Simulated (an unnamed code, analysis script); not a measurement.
**Turning one moment of NiI2: two constants from two angles**

Does a Heisenberg term describe NiI2? Work out the constants by hand from 90° and 180°, and test them at other angles.

Calculated with the unnamed code; LDA with U = 6 eV on Ni d (ortho-atomic projectors), PAW set soft_1 (files made for PBE).

The database entry behind the starting cell differs from later determinations by our own check (an axis about 0.9 % short against later determinations), so it need not match the best structure at ambient conditions.

## Step 1: Set-up

It takes space group R-3m (No. 166, trigonal). The conventional cell has a = 3.892 Å, b = 3.892 Å, c = 19.634 Å, α = 90.00°, β = 90.00°, γ = 120.00°. Nearest to Ni lie 6 I at 2.78 Å. I has 3 Ni at 2.78 Å nearest. Farther neighbours and most contacts between anions are not listed.

The cell of this run holds 6 atoms, 2 of them with a starting moment; values «a cell» refer to the cell of the run in question.

## Step 2: One of the runs

Input file input.yaml:

```yaml
crystal:
  lattice:
    - [1.946, 1.1235236238, 6.5446666667]
    - [-1.946, 1.1235236238, 6.5446666667]
    - [0.0, -4.4940944954, 13.0893333334]
  atoms:
    - { symbol: Ni, position: [0.0, 0.0, 0.0], spin: 1.41, spin_axis: [0.0, 0.0, 1.0] }
    - { symbol: Ni, position: [0.0, 0.0, 0.5], spin: 1.41, spin_axis: [0.0, 0.0, -1.0] }
    - { symbol: I, position: [0.25, 0.25, 0.125] }
    - { symbol: I, position: [0.25, 0.25, 0.625] }
    - { symbol: I, position: [0.75, 0.75, 0.375] }
    - { symbol: I, position: [0.75, 0.75, 0.875] }
kpoints:
  mp_grid: { grid: [5, 5, 3] }
hamiltonian:
  xc: lda
  hubbard:
    projectors: ortho-atomic
    sites: [{ species: Ni, l: d, u_eff: 6.0 }]
  pseudopotentials: { kind: paw, paw: { folder: soft_1 }, xc_functional: pbe }
scf:
  occupations: { method: fermi_dirac, width: 0.05 }
  max_iter: 120
  convergence: { dr2_threshold: 1.0e-08 }
basis:
  ecutwfc: 420.0
magnetization:
  noncollinear: true
magnetic_configurations:
  lock: { kind: ray, floor_fraction: 0.25 }
  seed: rotate
  angular_fan:
    site: 1
    rotation_axis: [0, 1, 0]
    angles_deg: [0, 30, 60, 90, 135, 180]
checkpoint:
  read: start
```

Command:

```
$ dft run input.yaml --threads 4 --pin off --max-ram 8192MiB --backend cpu --events-out ev --progress --plain --runs-dir out
```

Numbers of over 12 decimals in the logs are rounded to 6 here.

Output:

```text
[...]
fan1.60                  converged     -40967.0665163                    +3.376     2.13e-3       4.25e-3      0    0     2
  fan1.90                  converged     -40967.0629661                    +6.935     2.59e-3       5.18e-3      0    0     2
  fan1.180                 converged     -40967.0551626                   +14.712    1.10e-12      2.20e-12      0    0     4
  no lower state was looked for behind 7 of the runs: none is made under a magnetisation constraint held to the close
[key lines of the parts left out:]
SCF converged after 9 iterations
Magnetization: |M| = 0.0000 μB,  M = (-0.0000, -0.0000, +0.0000) μB
Free energy (F): -40967.069874 eV
Fermi energy:    8.287480 eV
```

Run time: 8.4 min. Hardware: 4 threads of Arm Neoverse V2, shared host; peak memory 2.1 GiB; 33 min of CPU time.

## Step 3: The energies

The batch turns atom 1 of the input (counted from 0, Ni) about y, from the antiferromagnetic reference. Energies are those of the cell, corrected to the locked directions.

| angle θ (°) | E (meV) | turned moment (μB) |
| --- | --- | --- |
| 0 | 0.00 | 1.405 |
| 30 | 0.89 | 1.406 |
| 60 | 3.38 | 1.408 |
| 90 | 6.94 | 1.412 |
| 135 | ? | 1.417 |
| 180 | 14.71 | 1.419 |

Wanted: E at 135°.

## Step 4: Two constants

A bilinear term goes as cos θ and a biquadratic one as cos²θ, so E(θ) = A (1 − cos θ) + B sin²θ. At 180° the sine vanishes: A = E(180°)/2 = 14.71/2 = 7.355 meV. At 90°, E = A + B, so B = 6.94 − (7.355) = -0.415 meV.

| θ (°) | from A and B (meV) | computed (meV) |
| --- | --- | --- |
| 30 | 0.88 | 0.89 |
| 60 | 3.37 | 3.38 |

At 135°: 7.355 × 1.7071 + (-0.415) × 0.5000 = 12.35 meV.

## Step 5: What came out

| Quantity | Value |
| --- | --- |
| A | 7.36 meV |
| B | -0.415 meV |
| predicted at 135° | 12.3 meV |
| computed at 135° | 12.3 meV |

In words: The two constants predict 12.35 meV, and the batch gave 12.33 meV. |B| is 5.6 % of |A|, so a Heisenberg term alone is not enough. A > 0: the reference is the lower of the two collinear ends. With two magnetic atoms a cell and E = −Σ J e·e over ordered pairs, A = 2 s J_sum with s = -1 for the reference, so the couplings of one atom to all images of the other sum to -3.68 meV. Couplings of the turned atom to its own images don't enter, and spin–orbit coupling is switched off. One collinear start was made, and the real order can be another.

[Logs and program files are shortened in this print: banners, set-up blocks, solver, clock and traceback lines can be left out without a mark of their own.]

[Logs are printed without paths, hosts, clocks, repeated set-up lines and the standing remarks that a program may print on its own settings, such as how far it seeks lower states.]

[Hosts, paths, dates, database ids (printed as entryN), source tags and the programs' standing remarks are cut or masked in the printed files.]
